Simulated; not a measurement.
# S on Ni(100): change of the work function, part 2 of 2

Aim: the work function of Ni(100) at several coverages of S (hollow site), and the dipole that each adsorbate carries.

Plane-wave DFT, PBE, built-in PAW.

So far, work function, upper face (eV): step 2 (the clean slab) 4.88; step 3 (37 atoms, coverage 0.111 ML, cell 3x3) 5.01; step 4 (17 atoms, coverage 0.25 ML, cell 2x2) 5.17.

## (5) The covered slab, k-mesh 6×6×1, coverage 0.5 ML

System of this step: Ni8S (S/Ni(100)). The cell holds 18 atoms: 16 Ni and 2 S. Cell: a = 4.978 Å, b = 4.978 Å, c = 24.806 Å, α = 90.0°, β = 90.0°, γ = 90.0°. Vacuum lies along c.

The input, input.yaml:

```yaml
crystal:
  lattice:
    - [4.9780317396, 0.0, 0.0]
    - [0.0, 4.9780317396, 0.0]
    - [0.0, 0.0, 24.8059291211]
  atoms:
    - { symbol: Ni, position: [0.25, 0.25, 0.3628164846], spin: 0.76 }
    - { symbol: Ni, position: [0.0, 0.0, 0.4337672638], spin: 0.69 }
    - { symbol: Ni, position: [0.25, 0.25, 0.505610933], spin: 0.7 }
    - { symbol: Ni, position: [0.0, 0.0, 0.5738797985], spin: 0.76 }
    - { symbol: Ni, position: [0.25, 0.75, 0.3628164846], spin: 0.76 }
    - { symbol: Ni, position: [0.0, 0.5, 0.4337672638], spin: 0.69 }
    - { symbol: Ni, position: [0.25, 0.75, 0.505610933], spin: 0.7 }
    - { symbol: Ni, position: [0.0, 0.5, 0.5738797985], spin: 0.76 }
    - { symbol: Ni, position: [0.75, 0.25, 0.3628164846], spin: 0.76 }
    - { symbol: Ni, position: [0.5, 0.0, 0.4337672638], spin: 0.69 }
    - { symbol: Ni, position: [0.75, 0.25, 0.505610933], spin: 0.7 }
    - { symbol: Ni, position: [0.5, 0.0, 0.5738797985], spin: 0.76 }
    - { symbol: Ni, position: [0.75, 0.75, 0.3628164846], spin: 0.76 }
    - { symbol: Ni, position: [0.5, 0.5, 0.4337672638], spin: 0.69 }
    - { symbol: Ni, position: [0.75, 0.75, 0.505610933], spin: 0.7 }
    - { symbol: Ni, position: [0.5, 0.5, 0.5738797985], spin: 0.76 }
    - { symbol: S, position: [0.25, 0.25, 0.6371835154] }
    - { symbol: S, position: [0.75, 0.75, 0.6371835154] }
magnetization:
  spin_polarized: true
kpoints:
  mp_grid: { grid: [6, 6, 1] }
hamiltonian:
  xc: pbe
scf:
  occupations: { method: fermi_dirac, width: 0.1 }
  convergence: { dr2_threshold: 1.0e-08 }
efield:
  axis: 3
  dipole_correction: true
  ramp_position: 0.97
  ramp_width: 0.06
relax:
  f_tol: 0.02
  max_steps: 60
  constraints: [{ sites: [0, 1, 4, 5, 8, 9, 12, 13] }]
output:
  dos: { projected: true, e_range: [-8, 4] }
  write_potential: true
  write_density: true
  volumetric_format: npy
  elf: true
```

Command:

```bash
> dft run input.yaml --threads 4 --pin off --max-ram 16384MiB --backend cpu --events-out ev --progress --plain --runs-dir out
```

The job ended after 9.4 min (4 threads of Arm Neoverse V1, shared host; peak memory 3.7 GiB).

The steps of the relaxation:

```tsv
step	energy less that of the first step (eV)	largest force component (eV/Å)
1	0.0000	2.2350
2	-0.4472	1.5359
3	-0.7618	0.4948
4	-0.7832	0.0193
```

Forces are held to the 16 operations that the run works with; a distortion that breaks them can't arise in this run.

The atoms that moved most (Å):

```tsv
atom	dx	dy	dz	length
S18	0.000	0.000	-0.179	0.179
S17	0.000	0.000	-0.179	0.179
Ni4	0.000	0.000	0.093	0.093
Ni8	0.000	0.000	0.093	0.093
Ni16	0.000	0.000	0.093	0.093
Ni12	0.000	0.000	0.093	0.093
Ni7	0.000	0.000	-0.034	0.034
Ni11	0.000	0.000	-0.034	0.034
```

The relaxed structure:

```
Ni S
1.0
     4.97803    0.00000    0.00000
     0.00000    4.97803    0.00000
     0.00000    0.00000   24.80593
Ni S
16 2
Direct
  0.25000 0.25000 0.36282
  0.00000 0.00000 0.43377
  0.25000 0.25000 0.50492
  0.00000 0.00000 0.57764
  0.25000 0.75000 0.36282
  0.00000 0.50000 0.43377
  0.25000 0.75000 0.50423
  0.00000 0.50000 0.57764
  0.75000 0.25000 0.36282
  0.50000 0.00000 0.43377
  0.75000 0.25000 0.50423
  0.50000 0.00000 0.57764
  0.75000 0.75000 0.36282
  0.50000 0.50000 0.43377
  0.75000 0.75000 0.50492
  0.50000 0.50000 0.57764
  0.25000 0.25000 0.62998
  0.75000 0.75000 0.62998
```

The density of states has structure finer than the step of the table below, so its rows give means over 0.5 eV, whole bins alone (the curve runs from -8 to 1.98 eV). Peaks (eV: height): total -2.26: 57.7, -2.17: 73.0, -1.65: 60.0, -1.53: 68.2, -1.20: 64.6, -0.96: 56.7, -0.63: 56.4; up -2.26: 34.0, -2.17: 51.1, -2.05: 41.1, -1.77: 32.1, -1.65: 33.9, -1.53: 33.0, -0.63: 43.3; down -2.44: 30.5, -1.59: 37.6, -1.53: 35.2, -1.20: 37.0, -0.96: 30.1, -0.15: 36.9, 0.18: 32.9.

The density of states by energy, zero at the Fermi level; means over each step; values in states/eV a cell:

```tsv
energy (eV)	total	up	down
-7.5	1.17	0.587	0.579
-7.0	1.38	0.697	0.686
-6.5	3.60	1.84	1.76
-6.0	5.84	3.03	2.81
-5.5	7.32	3.86	3.45
-5.0	7.30	3.91	3.38
-4.5	14.5	8.13	6.34
-4.0	15.9	9.65	6.28
-3.5	23.1	14.3	8.77
-3.0	29.6	15.6	14.0
-2.5	35.3	18.5	16.9
-2.0	40.8	24.1	16.7
-1.5	45.6	22.9	22.7
-1.0	49.0	25.5	23.4
-0.5	39.8	18.1	21.7
0.0	28.8	6.05	22.8
0.5	12.4	3.34	9.06
1.0	6.98	3.60	3.37
1.5	5.76	2.25	3.51
```

The relaxation took 4 steps and lowered the energy by 0.78 eV; the largest force on the free atoms ends at 0.019 eV/Å.

The covered face has 5.10 eV, +0.22 eV against the clean one; the bare back face has moved by +0.04 eV, a measure of how thin the slab is.

## (6) The covered slab, k-mesh 12×12×1, coverage 1 ML

System of this step: Ni4S (S/Ni(100)). The cell holds 5 atoms: 4 Ni and 1 S. Its edges and angles: a = 2.489 Å, b = 2.489 Å, c = 24.806 Å, α = 90.0°, β = 90.0°, γ = 90.0°. Vacuum lies along c.

input.yaml, the sections that differ from step 5:

```yaml
crystal:
  lattice:
    - [2.4890158698, 0.0, 0.0]
    - [0.0, 2.4890158698, 0.0]
    - [0.0, 0.0, 24.8059291211]
  atoms:
    - { symbol: Ni, position: [0.5, 0.5, 0.3628164846], spin: 0.76 }
    - { symbol: Ni, position: [0.0, 0.0, 0.4337672638], spin: 0.69 }
    - { symbol: Ni, position: [0.5, 0.5, 0.505610933], spin: 0.7 }
    - { symbol: Ni, position: [0.0, 0.0, 0.5738797985], spin: 0.76 }
    - { symbol: S, position: [0.5, 0.5, 0.6371835154] }
kpoints:
  mp_grid: { grid: [12, 12, 1] }
relax:
  f_tol: 0.02
  max_steps: 60
  constraints: [{ sites: [0, 1] }]
output:
  write_potential: true
  write_density: true
  volumetric_format: npy
# magnetization, hamiltonian, scf, efield: as in step 5
```

The job ended after 86 s (4 threads; peak memory 0.68 GiB).

The steps of the relaxation:

```tsv
step	energy less that of the first step (eV)	largest force component (eV/Å)
1	0.0000	0.9609
2	-0.0414	0.5778
3	-0.0654	0.1194
4	-0.0664	0.0243
5	-0.0664	0.0001
```

Forces are held to the 8 operations that the run works with; a distortion that breaks them can't arise in this run.

The atoms that moved most (Å):

```tsv
atom	dx	dy	dz	length
S5	0.000	0.000	0.140	0.140
Ni4	0.000	0.000	0.128	0.128
Ni3	0.000	0.000	-0.025	0.025
```

The relaxed structure:

```xyz
5
Lattice="2.4890 0.0000 0.0000 0.0000 2.4890 0.0000 0.0000 0.0000 24.8059" Properties=species:S:1:pos:R:3
Ni    1.2445    1.2445    9.0000
Ni    0.0000    0.0000   10.7600
Ni    1.2445    1.2445   12.5172
Ni    0.0000    0.0000   14.3641
S     1.2445    1.2445   15.9463
```

Running mean over 1.76 Å of the planar mean; the ramp of the sawtooth is left out. The electron's electrostatic potential energy less the Fermi level by z:

z (Å), electron's electrostatic potential energy less the Fermi level (eV) and a bar from the least value:
```
        4        4.9 ##############################
        5        4.9 ##############################
        6        4.9 ##############################
        7        4.4 #############################
        8       -1.7 ###################
        9       -9.9 #####
       10      -10.3 ####
       11      -10.4 ####
       12      -10.3 ####
       13       -9.7 #####
       14      -10.3 ####
       15      -12.7 
       16       -9.6 #####
       17       -1.1 ####################
       18        4.1 #############################
       19        4.4 #############################
       20        4.4 #############################
       21        4.4 #############################
```

The relaxation took 5 steps and lowered the energy by 0.066 eV; the largest force on the free atoms ends at 1.2e-4 eV/Å.

The covered face has 4.42 eV, -0.46 eV against the clean one; the bare back face has moved by +0.04 eV, a measure of how thin the slab is.

## (7) Work function against coverage

This step: plane-wave DFT, PBE, built-in PAW; work function against coverage.

The runs are now put side by side.

This step gave:

```
work function of the clean face     : 4.883 eV
largest change of the work function : -0.4583 eV
```

Table of work function of the covered face by coverage:

```tsv
coverage (adsorbates/nm²)	work function of the covered face (eV)
0.00	4.88
1.79	5.01
4.04	5.17
8.07	5.10
16.14	4.42
```

The dipole per adsorbate comes from the change of the cell's dipole. Coverage, by row:

```tsv
coverage (1/nm²)	coverage (ML)	work function (eV)	change (eV)	dipole per adsorbate, positive end outwards (debye)	mean height of the added atoms over the highest substrate atom (Å)
1.793	0.1111	5.014	0.1314	-0.196	1.26
4.035	0.25	5.168	0.2853	-0.182	1.277
8.071	0.5	5.103	0.2198	-0.06	1.298
16.14	1	4.425	-0.4583	0.082	1.582
```

## (8) Summary of results

| Quantity | Value |
| --- | --- |
| work function of the clean face | 4.88 eV |
| work function at 0.11 ML | 5.01 eV |
| work function at 0.25 ML | 5.17 eV |
| work function at 0.5 ML | 5.10 eV |
| work function at 1 ML | 4.42 eV |
| dipole per adsorbate at 0.11 ML, positive end outwards | -0.20 D |

At the lowest coverage S changes the work function of Ni(100) by under 0.15 eV, within the error of so thin a slab; the largest change, -0.46 eV, comes at higher coverage. At the highest coverage the adsorbates are pressed to about 2.5 Å, closer than unbonded atoms of this kind usually come, so a real layer may not reach it. The slab has 4 layers, at the tabulated experimental lattice constant, one starting site was run, and quantum-size effects of a slab this thin can reach one or two tenths of an eV. The magnetic order is the one reached from the typed start; other orders were not compared.

[Logs are printed without paths, hosts, clocks, repeated set-up lines and the standing remarks that a program may print on its own settings, such as how far it seeks lower states.]

[Hosts, paths, dates, database ids (printed as entryN), source tags and the programs' standing remarks are cut or masked in the printed files.]

[Maps of the electrostatic potential energy from the program leave out the sawtooth potential of an applied field or a dipole correction, so their vacuum need not be flat; planar profiles and work functions include it.]
